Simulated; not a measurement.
DFT, PBE, plane waves, the program's default PAW files: hcp Ti, atoms displaced (Ti36), 36 atoms. Basis and mesh were picked for this test and aren't claimed converged.

- cell: 8.85, 8.85, 9.37 Å; 90, 90, 120°
- distance to the nearest atom: 2.77 to 2.90 Å
- task: single point
- k mesh: 4×4×3
- hamiltonian.xc: pbe
- kind of files: paw
- scf.occupations.method: fermi_dirac
- scf.occupations.width: 0.1 eV
- output.forces: true
- memory maximum (--max-ram): 200GiB
- accuracy: medium (default)
- basis.precision: auto (default)
- basis.xc_grid: 2 (default)
- scf.eigensolver.kind: auto (default)
- scf.mixing.algorithm: auto (default)
- scf.mixing.preconditioner: auto (default)
- scf.convergence.dr2_threshold: 6.35856e-07 (default)
- scf.lower_state_search: light (default)
- k-points after symmetry: 26
- bands at the start: 260
- electrons: 432
- plane waves at Γ: 12505
- cutoff (eV): 420
- FFT grid: 60×60×64
- symmetry operations: 1

Machine: one whole node, Arm Neoverse V2, 96 cores on 1 socket, no SMT, 1 L3 cache group; 94 cores' worth of CPU time may be used.

Times are wall-clock medians of two to five runs, from launch to exit, with nothing else on the machine. Processes are pinned to neighbouring cores unless said otherwise. Build: release build for Arm (Neoverse V2), one process with threads. Other compilers and libraries give other times. Scratch files lie in a memory file system.

Started as
```bash
OMP_NUM_THREADS=88 DFT_TIMINGS=1 dft run --backend cpu --threads 88 --max-ram 200GiB --events-out run.ndjson --runs-dir run.runs --progress --plain run.yaml
```
(88 threads, scf.mixing.preconditioner = auto (default)) it takes 9.4 s and 6 SCF iterations (all cycles of the run, searches included).

Task: Estimate the wall time with scf.mixing.preconditioner = none.

Result: About 22 s (2 runs within 1 %): 2.4× as long. The largest move is in band solves (diag): 7.5 s to 20 s. The band solves carry the change: the iterations make 85419 against 228117 applications of H to a band, at 0.088 against 0.086 ms of diag time each. As resolved by the program: preconditioner Kerker against none. SCF iterations (all cycles of the run, searches included) go from 6 to 20; applications of H to a band go from 87875 to 230517. Change in the result: energy under 0.001 meV/atom, forces (largest component) 0.12 meV/Å.

Keys are those of the program.
